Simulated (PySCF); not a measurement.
Gas-phase reaction: 3 ethylsilane ⇌ 3 H₂CSiH₂ + 3 H₂ + C₃H₆ (propylene)

Computed with PySCF (xtb for GFN2) and rigid-rotor harmonic-oscillator thermochemistry at 1 bar. † marks an energy on the PBE0/def2-TZVP geometry and frequencies; other levels use their own. All species are closed-shell singlets. B3LYP is the form with VWN-RPA correlation. H₂CSiH₂: computed as isolated molecules; such fragments, hydroxides, amides, oligomers or adducts are transient or little studied in the gas. The harmonic model lacks anharmonicity and excited electronic states, which grow with temperature; levels with a mode under 35 cm⁻¹ are left out. Internal rotation in ethylsilane, C₃H₆ (propylene) is treated as a harmonic vibration of one conformer, which makes the entropy rough.

ΔH° and ΔS° at 298 K: B3LYP/def2-TZVP† 669 kJ, 497 J/K; BLYP/def2-TZVP† 591 kJ, 497 J/K; GFN2-xTB 814 kJ, 511 J/K; HF/def2-TZVP† 763 kJ, 497 J/K.

With the heat capacities included, give log10 K (1 bar) at 600, 800, 1200, 1400, 1600 K from B3LYP/def2-TZVP†, BLYP/def2-TZVP†, GFN2-xTB, HF/def2-TZVP†.


| T (K) | B3LYP/def2-TZVP† | BLYP/def2-TZVP† | GFN2-xTB | HF/def2-TZVP† |
|---|---|---|---|---|
| 600 | -31.8 | -25.0 | -43.5 | -40.0 |
| 800 | -16.9 | -11.9 | -25.5 | -23.1 |
| 1200 | -2.2 | 1.2 | -7.5 | -6.3 |
| 1400 | 2.0 | 4.9 | -2.4 | -1.5 |
| 1600 | 5.1 | 7.6 | 1.3 | 2.0 |
